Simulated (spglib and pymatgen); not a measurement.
This cell was written in a non-standard basis with a shifted origin.

```
CELL_PARAMETERS angstrom
      7.93769     1.69938    -8.69512
     -2.95663     2.07132     5.84248
     11.46240     1.49992    -2.80417
ATOMIC_POSITIONS crystal
  Al 0.66999 0.87529 0.37136
  S  0.66999 0.01069 0.23596
  S  0.66999 0.98733 0.74204
  S  0.66999 0.50461 0.74204
  S  0.12839 0.46909 0.77756
  S  0.15271 0.98733 0.25932
  S  0.66999 0.46909 0.23596
  S  0.21159 0.55229 0.23596
  S  0.18727 0.02189 0.74204
  V  0.66999 0.26967 0.97698
  V  0.09247 0.69215 0.55450
  V  0.66999 0.69215 0.97698
  V  0.24751 0.84719 0.97698
```

Task: Determine the space group and list the independent atoms.

Result: Cubic, point group -43m, Pearson symbol cF52; the primitive cell holds 13 atoms. Sites, in one of the equivalent choices of origin:

Space group F-43m (No. 216); a = 9.7125 Å, b = 9.7125 Å, c = 9.7125 Å, α = 90.00°, β = 90.00°, γ = 90.00°

| atom | site | symmetry | x | y | z |
|---|---|---|---|---|---|
| Al | 4a | -43m | 0.0000 | 0.0000 | 0.0000 |
| V | 16e | .3m | 0.3944 | 0.3944 | 0.3944 |
| S | 16e | .3m | 0.6293 | 0.6293 | 0.6293 |
| S | 16e | .3m | 0.1354 | 0.1354 | 0.1354 |

The structure is the DFT-relaxed one (GGA, GGA+U or r2SCAN) of Materials Project entry mp-1103718. By spglib and pymatgen, symprec 0.01 Å.
